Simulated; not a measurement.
Job for the program: R-CCSD(T)/cc-pVTZ on C3H9N (SMILES CCCN).

Input for the program:
```yaml
crystal:
  periodic: [false, false, false]
  atoms:
    - {symbol: C, position_ang: [1.40863727, 0.46644059, 0.11185928]}
    - {symbol: C, position_ang: [0.45737092, -0.72644228, 0.08565382]}
    - {symbol: C, position_ang: [-0.91219591, -0.40905799, -0.52549185]}
    - {symbol: N, position_ang: [-1.72660099, 0.58371411, 0.17316896]}
    - {symbol: H, position_ang: [1.58087385, 0.85169845, -0.89667856]}
    - {symbol: H, position_ang: [1.00979230, 1.28374165, 0.71672473]}
    - {symbol: H, position_ang: [2.37748546, 0.19423117, 0.53358277]}
    - {symbol: H, position_ang: [0.91128900, -1.54305540, -0.48553296]}
    - {symbol: H, position_ang: [0.31235707, -1.10630657, 1.10314011]}
    - {symbol: H, position_ang: [-1.49715373, -1.33019549, -0.59081772]}
    - {symbol: H, position_ang: [-0.77570103, -0.05891420, -1.55338237]}
    - {symbol: H, position_ang: [-1.87934185, 0.30825957, 1.13707884]}
    - {symbol: H, position_ang: [-1.26681234, 1.48588640, 0.19069494]}
basis:
  gaussian:
    orbitals: cc-pVTZ
magnetization: {spin_polarized: false}
correlation: {method: ccsd_t, electrons: outside_noble_gas}
scf: {lower_state_search: off}
```

Q: Predict the final total energy.

A: -174.1788 hartree (reference determinant -173.3508, T1 diagnostic 0.008).

Q: How many basis functions does it have, and what does it roughly cost on one machine?

A: 246 functions; about 13 core-minutes (a rough figure).
